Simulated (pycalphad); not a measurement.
All values are pycalphad results on the COST 507 light-alloy database (1999) (1 atm), not direct measurements. The database dates from 1999; later assessments differ in places, in temperatures and in the compounds included. Kinetics are ignored, which matters at the lower temperatures.

How does the equilibrium phase assembly of Ti-73.46Mo (wt.%) change on cooling from 3100 K to 500 K?


| T (K) | phases above | phases below |
|---|---|---|
| 2550.0 | liquid | bcc + liquid |
| 2409.1 | bcc + liquid | bcc |
| 559.4 | bcc | bcc + hcp |
Changes were sought between steps of 100 K, so a narrower field can be missed.
